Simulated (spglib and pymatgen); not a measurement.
Simulated powder pattern, Cu Kα1, λ = 1.54056 Å (kinematic, ideal powder, no thermal factors, no anomalous dispersion; the 14 strongest lines at most, above 1 %, up to 2θ = 90°):

```json
[
 {"2θ (°)": "17.45", "I/Imax (%)": "1.6"},
 {"2θ (°)": "30.46", "I/Imax (%)": "100"},
 {"2θ (°)": "35.32", "I/Imax (%)": "56"},
 {"2θ (°)": "50.80", "I/Imax (%)": "39"},
 {"2θ (°)": "60.40", "I/Imax (%)": "42"},
 {"2θ (°)": "63.39", "I/Imax (%)": "13"},
 {"2θ (°)": "74.70", "I/Imax (%)": "6.1"},
 {"2θ (°)": "82.77", "I/Imax (%)": "18"},
 {"2θ (°)": "85.42", "I/Imax (%)": "17"}
]
```

### Question
Which structure gives this pattern?
A. InNi3N, Pm-3m (No. 221), a = b = c = 3.8399 Å, α = β = γ = 90.00°
B. Pr3InN, Pm-3m (No. 221), a = b = c = 5.0788 Å, α = β = γ = 90.00°
C. Pr2NCl3, Ibam (No. 72), a = 6.8704 Å, b = 13.6589 Å, c = 6.1792 Å, α = β = γ = 90.00°
D. Pr3SnN, Pm-3m (No. 221), a = b = c = 5.0505 Å, α = β = γ = 90.00°

### Answer
B, Pr3InN, Pm-3m (No. 221), a = b = c = 5.0788 Å, α = β = γ = 90.00°

Other candidates: InNi3N, DFT-relaxed, Materials Project mp-1070713; Pr2NCl3, DFT-relaxed, Materials Project mp-28969; Pr3SnN, DFT-relaxed, Materials Project mp-1206822.

The structure is the DFT-relaxed one (GGA, GGA+U or r2SCAN) of Materials Project entry mp-20990. Worked out with spglib and pymatgen to 0.01 Å.
